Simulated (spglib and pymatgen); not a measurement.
Simulated powder pattern, Fe Kα, λ = 1.93735 Å (kinematic, ideal powder, no thermal factors, no anomalous dispersion; the 14 strongest lines at most, above 1 %, up to 2θ = 90°):

```json
[
 {"2θ (°)": "30.81", "I/Imax (%)": "23"},
 {"2θ (°)": "32.29", "I/Imax (%)": "10"},
 {"2θ (°)": "45.07", "I/Imax (%)": "65"},
 {"2θ (°)": "45.24", "I/Imax (%)": "100"},
 {"2θ (°)": "46.09", "I/Imax (%)": "26"},
 {"2θ (°)": "51.71", "I/Imax (%)": "20"},
 {"2θ (°)": "52.11", "I/Imax (%)": "22"},
 {"2θ (°)": "54.04", "I/Imax (%)": "36"},
 {"2θ (°)": "56.28", "I/Imax (%)": "29"},
 {"2θ (°)": "73.70", "I/Imax (%)": "14"},
 {"2θ (°)": "75.48", "I/Imax (%)": "8.5"},
 {"2θ (°)": "76.10", "I/Imax (%)": "13"},
 {"2θ (°)": "78.06", "I/Imax (%)": "13"},
 {"2θ (°)": "78.39", "I/Imax (%)": "13"}
]
```

Pick the candidate that matches the pattern.
A) Dy(GePd)2, I4/mmm (No. 139), a = b = 4.2248 Å, c = 10.1508 Å, α = β = γ = 90.00°
B) Dy(FeGe)2, I4/mmm (No. 139), a = b = 3.9095 Å, c = 10.8466 Å, α = β = γ = 90.00°
C) DyCoGe, Pnma (No. 62), a = 6.9674 Å, b = 4.2643 Å, c = 7.0306 Å, α = β = γ = 90.00°
D) Dy(CuGe)2, I4/mmm (No. 139), a = b = 4.0182 Å, c = 10.2613 Å, α = β = γ = 90.00°

C, DyCoGe, Pnma (No. 62), a = 6.9674 Å, b = 4.2643 Å, c = 7.0306 Å, α = β = γ = 90.00°

Other candidates: Dy(GePd)2, DFT-relaxed, Materials Project mp-22180; Dy(FeGe)2, DFT-relaxed, Materials Project mp-21426; Dy(CuGe)2, DFT-relaxed, Materials Project mp-22066.

Structure: Materials Project mp-1102863, relaxed with DFT. Analysis: spglib and pymatgen, 0.01 Å.
